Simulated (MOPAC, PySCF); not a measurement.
H5BSi2, SMILES `B1[SiH2][SiH2]1`, neutral singlet in the gas phase. 

Cartesian coordinates (Å):
```xyz
8

B     -0.1033     1.1947    -0.0797
Si     1.2985    -0.0073     0.2627
Si    -1.3008    -0.2513    -0.0531
H     -0.0840     2.0629    -0.8929
H      1.2448    -1.0625     1.3037
H      2.5931    -0.0843    -0.4669
H     -1.2998    -1.3027     0.9931
H     -2.3485    -0.5494    -1.0668
```
Charge 0, spin multiplicity 1.

All levels are single points at this geometry (PBE0-D3(BJ)/def2-TZVP); Pople sets use spherical d functions. Orbital energies aren't observables, and empty levels follow the basis.

```tsv
level	HOMO (eV)	LUMO (eV)	gap (eV)	dipole (D)	vertical IE, Delta-SCF (eV)
PBE0-D3(BJ)/def2-TZVP in PySCF	-6.70	-1.67	5.02	0.91	–
B3LYP/6-311+G** in PySCF	-6.50	-1.89	4.61	0.90	–
M06-2X/6-31G* in PySCF	-7.45	-0.89	6.56	0.86	–
PBE/6-31G* in PySCF	-5.83	-2.37	3.46	0.82	8.61
HF/STO-3G in PySCF	-4.67	6.54	11.21	1.26	–
PM6 in MOPAC	-7.64	-1.13	6.51	1.78	–
```
